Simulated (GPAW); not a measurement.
# FeB2: optical spectrum from first principles, part 2 of 2

Aim: the dielectric function of FeB2, and the optical constants that follow from it.

GPAW 26.7.0; DFT, PBE, plane-wave PAW (GPAW data sets), scalar-relativistic, RPA, optical limit.

So far. Step 2 (Ground state): There are states at the Fermi level within the smearing, so the occupations stay smeared and the carriers get a Drude term.

## Step 4: Dielectric function, RPA

Local fields let the induced charge screen the field inside the cell, which as a rule lowers ε, most along directions where the density is uneven.

This step: DFT, PBE, plane-wave PAW (GPAW data sets), scalar-relativistic, RPA, optical limit (GPAW 26.7.0).

df.py reads:

```python
from gpaw.response.df import DielectricFunction

df = DielectricFunction('full.gpw', frequencies={'type': 'nonlinear', 'domega0': 0.03, 'omega2': 8},
                        ecut=80,
                        eta=0.05,
                        nbands=22,
                        rate=0.1,
                        txt='df.txt')
for direction in ['x', 'z']:
    df.get_dielectric_function(xc='RPA', direction=direction, filename=f'df_{direction}.csv')
```

Command:

```bash
OMP_NUM_THREADS=1 python df.py
```

Numbers of over 12 decimals in the logs are rounded to 6 here.

Output:

```text
Using integrator: PointIntegrator
NonLinearFrequencyDescriptor(from 0.000 to 42.611 eV, 444 points)
Nonperiodic BCs:  [False False False]
Using integrator: PointIntegrator
NonLinearFrequencyDescriptor(from 0.000 to 42.611 eV, 444 points)
Nonperiodic BCs:  [False False False]
Using integrator: PointIntegrator

Calculating chi0 body with:
    Ground state adapter containing:
    Number of spins: 2
    Number of kpoints: 5832
    Number of irreducible kpoints: 910
    Number of completely occupied states: 5
    Number of partially occupied states: 10

    Linear response parametrization:
    q_c: [0.0, 0.0, 0.0]
    Number of frequency points: 444
    Planewave cutoff: 80.0
    Number of bands: 22
    Number of planewaves: 29
    Broadening (eta): 0.05

Integrating chi0 body.

Symmetries of q_c:
    Direct symmetries (Uq -> q): 8
    Indirect symmetries (TUq -> q): 0
In total 8 allowed symmetries.

910 groups of equivalent kpoints. 84.396433% reduction.

Integral kind: spectral function

Calculating chi0 optical extensions with:
    Ground state adapter containing:
    Number of spins: 2
    Number of kpoints: 5832
    Number of irreducible kpoints: 910
    Number of completely occupied states: 5
    Number of partially occupied states: 10

    Linear response parametrization:
    Number of frequency points: 444
    Planewave cutoff: 80.0
    Number of bands: 22
    Number of planewaves: 29
    Broadening (eta): 0.05
Integrating chi0 head and wings.

Symmetries of q_c:
    Direct symmetries (Uq -> q): 8
    Indirect symmetries (TUq -> q): 0
In total 8 allowed symmetries.

910 groups of equivalent kpoints. 84.396433% reduction.

Integral kind: spectral function wings

Calculating drude chi0 with:
    Number of frequency points:444
    Plasma frequency decay rate: 0.1 eV

    Ground state adapter containing:
    Number of spins: 2
    Number of kpoints: 5832
    Number of irreducible kpoints: 910
    Number of completely occupied states: 5
    Number of partially occupied states: 10

Symmetries of q_c:
    Direct symmetries (Uq -> q): 8
    Indirect symmetries (TUq -> q): 0
In total 8 allowed symmetries.

910 groups of equivalent kpoints. 84.396433% reduction.

Integral kind: intraband
Plasma frequency:
[[4.31-0.j 0.  +0.j 0.  +0.j]
 [0.  +0.j 4.24-0.j 0.  +0.j]
 [0.  +0.j 0.  +0.j 4.65-0.j]]
```

Elapsed: 69 s, on 1 thread of Arm Neoverse V2, shared host; peak memory 0.35 GiB.

Some rows of df_x.csv (energy; Re and Im without local fields; Re and Im with them):

```text
0.000000, 2034.167268, -0.000000, 2034.103597, -0.000000
0.555532, -37.696108, 62.296343, -37.581412, 62.356469
1.143969, -12.459211, 17.008504, -12.595440, 16.978843
1.768324, -0.504024, 7.889701, -0.609711, 7.881766
2.431988, 4.469356, 8.157910, 4.428460, 8.140625
3.138794, 2.831017, 6.490878, 2.701097, 6.599371
3.893091, 4.950940, 5.716319, 4.747560, 5.776381
4.699832, 5.107474, 6.083028, 4.888833, 6.090640
5.564682, 6.328995, 9.521529, 6.009581, 9.424922
6.494155, 2.069717, 12.031035, 1.995341, 11.811237
7.495775, -1.288351, 7.597944, -1.375629, 7.471063
8.578281, 1.122198, 4.909456, 0.941147, 4.764649
9.751884, -0.526040, 7.496365, -0.556400, 7.196590
11.028587, -4.820223, 6.381988, -4.520730, 6.449914
12.422601, -3.008512, 1.893156, -2.985704, 1.905501
13.950874, -1.983007, 1.556632, -1.959069, 1.545909
15.633783, -1.375252, 1.050093, -1.363224, 1.053301
17.496047, -0.679109, 0.721969, -0.682349, 0.717317
19.567954, -0.389548, 0.549986, -0.426510, 0.559722
21.887015, 0.092441, 0.346826, 0.029040, 0.324838
```

The Im ε has structure finer than the step of the table below, so its rows give means over 0.5 eV, whole bins alone (the curve runs from 0.305 to 23.6 eV). Peaks (eV: height): E ∥ x 1.56: 9.61, 2.55: 9.61, 6.55: 11.9, 9.62: 7.83, 10.66: 8.70; E ∥ z 1.01: 37.1, 1.95: 23.9, 5.47: 15.0, 6.39: 16.1.

Sum at mesh points, not converged in k. Table of Im ε by photon energy; means over each step:

```csv
photon energy (eV),E ∥ x,E ∥ z
1.0,24.0,33.1
1.5,9.47,21.6
2.0,8.02,21.1
2.5,8.53,15.0
3.0,7.81,9.90
3.5,6.43,7.11
4.0,5.87,5.81
4.5,6.38,6.16
5.0,6.45,8.43
5.5,8.52,12.9
6.0,10.1,11.1
6.5,11.2,12.8
7.0,9.32,7.28
7.5,7.49,5.27
8.0,5.31,4.05
8.5,5.03,3.14
9.0,5.67,2.75
9.5,6.69,2.96
10.0,6.39,2.79
10.5,7.39,3.44
11.0,6.74,4.21
11.5,4.35,3.95
12.0,4.15,3.02
12.5,2.07,3.45
13.0,2.48,1.82
13.5,2.23,1.66
14.0,1.51,1.73
14.5,1.40,1.45
15.0,1.54,0.970
15.5,1.10,0.990
16.0,0.930,1.16
16.5,0.854,0.870
17.0,0.811,0.738
17.5,0.745,0.803
18.0,0.681,0.796
18.5,0.560,0.869
19.0,0.544,0.791
19.5,0.568,0.836
20.0,0.420,0.766
20.5,0.368,0.567
21.0,0.406,0.439
21.5,0.333,0.364
22.0,0.306,0.346
22.5,0.254,0.340
23.0,0.261,0.323
```

Values under 1 per cm are given as 1; sum at mesh points, not converged in k. Table of absorption coefficient by photon energy:

```csv
photon energy (eV),E ∥ x (1/cm),E ∥ z (1/cm)
1.01,4.9e5,4.6e5
1.99,3.0e5,7.3e5
3.02,5.4e5,7.3e5
3.98,4.6e5,6.2e5
4.98,6.0e5,6.9e5
6.02,1.0e6,1.1e6
6.99,1.5e6,1.8e6
8.03,1.4e6,1.6e6
9.02,1.4e6,1.3e6
10.03,1.8e6,1.3e6
11.03,2.8e6,1.8e6
12.02,2.8e6,1.8e6
13.00,2.1e6,1.9e6
14.04,2.1e6,1.8e6
14.96,2.1e6,1.7e6
16.03,1.9e6,1.6e6
16.96,1.7e6,1.4e6
18.05,1.7e6,1.2e6
18.97,1.4e6,1.3e6
20.06,1.3e6,1.5e6
20.95,1.1e6,1.2e6
22.02,8.5e5,7.6e5
23.01,5.9e5,6.2e5
```

The Im ε, E ∥ x has structure finer than the step of the table below, so its rows give means over 0.5 eV, whole bins alone (the curve runs from 0.305 to 23.6 eV). Peaks (eV: height): without local fields 1.56: 9.62, 2.55: 9.59, 6.55: 12.1, 9.62: 8.23, 10.66: 9.23; with local fields 1.56: 9.61, 2.55: 9.61, 6.55: 11.9, 9.62: 7.83, 10.66: 8.70.

Sum at mesh points, not converged in k. The Im ε, E ∥ x by photon energy; means over each step:

```csv
photon energy (eV),without local fields,with local fields
1.0,23.9,24.0
1.5,9.48,9.47
2.0,8.04,8.02
2.5,8.52,8.53
3.0,7.71,7.81
3.5,6.34,6.43
4.0,5.83,5.87
4.5,6.36,6.38
5.0,6.45,6.45
5.5,8.63,8.52
6.0,10.4,10.1
6.5,11.4,11.2
7.0,9.45,9.32
7.5,7.62,7.49
8.0,5.41,5.31
8.5,5.18,5.03
9.0,5.88,5.67
9.5,7.01,6.69
10.0,6.76,6.39
10.5,7.92,7.39
11.0,6.78,6.74
11.5,4.43,4.35
12.0,4.08,4.15
12.5,2.07,2.07
13.0,2.50,2.48
13.5,2.20,2.23
14.0,1.52,1.51
14.5,1.43,1.40
15.0,1.54,1.54
15.5,1.10,1.10
16.0,0.932,0.930
16.5,0.857,0.854
17.0,0.815,0.811
17.5,0.746,0.745
18.0,0.666,0.681
18.5,0.556,0.560
19.0,0.547,0.544
19.5,0.567,0.568
20.0,0.424,0.420
20.5,0.389,0.368
21.0,0.430,0.406
21.5,0.351,0.333
22.0,0.324,0.306
22.5,0.267,0.254
23.0,0.274,0.261
```

The loss function −Im 1/ε at q → 0 has structure finer than the step of the table below, so its rows give means over 1 eV, whole bins alone (the curve runs from 0.305 to 23.6 eV). Peaks (eV: height): E ∥ x 22.2: 3.48; E ∥ z 21.8: 2.79.

Sum at mesh points, not converged in k. Table of loss function −Im 1/ε at q → 0 by energy loss; means over each step:

```csv
energy loss (eV),E ∥ x,E ∥ z
1,0.0336,0.0294
2,0.109,0.0507
3,0.110,0.0977
4,0.105,0.143
5,0.0848,0.0793
6,0.0793,0.0808
7,0.107,0.0969
8,0.177,0.161
9,0.173,0.290
10,0.150,0.336
11,0.122,0.236
12,0.140,0.259
13,0.228,0.258
14,0.248,0.391
15,0.333,0.510
16,0.416,0.692
17,0.598,1.02
18,0.773,1.16
19,1.18,1.21
20,1.60,1.23
21,2.46,2.15
22,3.24,2.53
23,2.22,1.82
```

The reflectivity at normal incidence has structure finer than the step of the table below, so its rows give means over 0.5 eV, whole bins alone (the curve runs from 0.305 to 23.6 eV). Peaks (eV: height): E ∥ x 6.60: 43.5, 11.10: 55.8, 12.34: 65.3, 13.69: 58.5, 15.44: 55.8, 19.69: 41.9; E ∥ z 2.02: 58.8, 5.51: 46.6, 6.60: 58.7, 11.56: 42.6, 12.75: 56.2, 14.68: 49.7, 16.54: 41.9.

Sum at mesh points, not converged in k. Table of reflectivity at normal incidence by photon energy; means over each step:

```csv
photon energy (eV),E ∥ x (%),E ∥ z (%)
1.0,73.7,64.3
1.5,53.6,55.6
2.0,34.3,56.0
2.5,33.9,52.6
3.0,32.4,49.3
3.5,28.3,37.0
4.0,26.6,28.2
4.5,28.0,27.3
5.0,28.6,32.9
5.5,33.3,43.3
6.0,36.6,41.2
6.5,41.6,54.3
7.0,41.9,55.1
7.5,41.8,53.0
8.0,36.2,49.0
8.5,28.3,46.8
9.0,30.2,35.9
9.5,32.6,30.3
10.0,36.0,26.4
10.5,37.6,23.8
11.0,52.5,30.1
11.5,48.7,38.7
12.0,56.2,36.2
12.5,57.8,43.8
13.0,46.3,49.1
13.5,54.2,44.6
14.0,55.1,37.5
14.5,48.1,46.3
15.0,47.1,46.1
15.5,53.9,35.9
16.0,51.3,31.4
16.5,48.0,39.2
17.0,45.9,32.7
17.5,43.4,24.8
18.0,45.0,22.7
18.5,43.1,22.3
19.0,38.0,22.0
19.5,37.1,20.4
20.0,39.8,26.6
20.5,34.1,29.3
21.0,27.0,28.0
21.5,28.0,22.4
22.0,22.5,15.8
22.5,17.2,12.6
23.0,11.6,9.45
```

At chosen wavelengths:

```csv
wavelength (nm),n x,k x,R (%) x,1/α x,n z,k z,R (%) z,1/α z
1550,2.91,6.393,79.3,19 nm,3.47,4.816,67.9,26 nm
1064,2.09,4.068,68.0,21 nm,3.70,4.362,64.0,19 nm
800,1.94,2.465,47.3,26 nm,3.21,3.280,54.9,19 nm
532,2.49,1.664,33.4,25 nm,2.73,3.259,55.5,13 nm
405,2.24,1.704,33.1,19 nm,1.78,2.252,44.4,14 nm
365,2.33,1.523,30.5,19 nm,1.94,2.029,39.2,14 nm
308,2.56,1.145,26.8,21 nm,1.88,1.453,27.7,17 nm
```

In reflection the computed colour is light grey: x = 0.317, y = 0.333, luminous reflectivity 45 %.

## Step 5: Results

At this level (PBE, RPA) FeB2 is a metal. The mesh is too coarse to trust the carriers' weight, the reflectivity or the colour to better than tens of per cent. In reflection the computed colour is light grey: x = 0.317, y = 0.333, luminous reflectivity 45 %. The carriers' damping of 0.1 eV is typed, not computed; it shapes the response at the lowest energies. The magnetic state comes from one start and need not be the lowest. The curves end at 24 eV, about where the summed bands run out. In this version of GPAW the matrix elements of the optical limit are incomplete, which can lower ε − 1 by up to a tenth where first-row anions or d states rule, and shift it by more in d metals. GPAW's carrier term has the form −ωp²/(ω + i·rate)², which damps like twice the rate and fails at low energy, so the curves leave the lowest energies out. The sum runs over mesh points 0.13 Å⁻¹ apart with no interpolation, so peaks are partly noise of the mesh, and the Drude plasma energy, a sum over the Fermi surface, isn't converged.

[Machine, clock and banner lines and Python warnings are left out of the logs.]

[Logs are printed without paths, hosts, clocks, repeated set-up lines and the standing remarks that a program may print on its own settings, such as how far it seeks lower states.]

[Hosts, paths, dates, database ids (printed as entryN), source tags and the programs' standing remarks are cut or masked in the printed files.]
